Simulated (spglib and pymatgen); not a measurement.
The cell below is in an arbitrary setting: basis, origin, orientation and order of atoms are not standard.

```xyz
28
Lattice="-5.5419 7.7726 13.2189 5.5419 0.0000 0.0000 5.5419 0.0000 -13.2189" Properties=species:S:1:pos:R:3 pbc="T T T"
Dy    -1.6637     6.4024     8.5623
Dy     2.6409     3.7458    -0.0312
Dy     1.0194     7.6321    -0.0312
Dy     3.8782     6.5816     1.9528
Dy     5.3241     2.5161    -4.6566
Dy     1.0194     7.6321     3.9369
Dy     2.6409     3.7458     3.9369
Dy     2.6409     1.4656    -2.6726
Dy     6.5613     5.3519    -2.6726
Dy    -0.2179     2.6953     1.9528
Dy     1.0194     5.3519     6.5783
Dy     8.1829     1.4656    -6.6406
Ge     5.5012     2.6057    -1.3519
Ge     1.1103     7.5533     8.5623
Ge     2.5500     3.6670    -4.6566
Ge     1.1103     5.4307     1.9528
Ge    -1.8409     6.4920     5.2576
Ge     2.5500     1.5444     1.9528
Ge     5.5012     2.6057    -7.9613
Ge     3.7010     6.4920    -1.3519
Rh     5.3017     0.3273    -6.7408
Rh     3.9005     0.9978    -9.1818
Rh    -0.2402     4.8841     4.0371
Rh     3.9005     4.2136    -2.5724
Rh    -1.6414     4.2136     6.4781
Rh     5.3017     0.3273    -2.5724
Rh     3.9005     0.9978    -0.1314
Rh     5.3017     4.8841    -0.1314
```

### Question
Determine the space group and list the independent atoms.

### Answer
Orthorhombic, point group mmm, Pearson symbol oP28; the primitive cell holds 28 atoms. Sites, in one of the equivalent choices of origin:

Space group Pbcm (No. 57); a = 5.542 Å, b = 7.773 Å, c = 13.219 Å, α = β = γ = 90.00°

```csv
atom,site,symmetry,x,y,z
Dy,4d,..m,0.6304,0.2615,0.2500
Dy,8e,1,0.1463,0.3967,0.0999
Ge,4d,..m,0.1299,0.1135,0.2500
Ge,4c,2..,0.6624,0.2500,0.0000
Rh,8e,1,0.3736,0.0431,0.0923
```

The structure is the DFT-relaxed one (GGA, GGA+U or r2SCAN) of Materials Project entry mp-1213229. (spglib and pymatgen; tolerance 0.01 Å.)
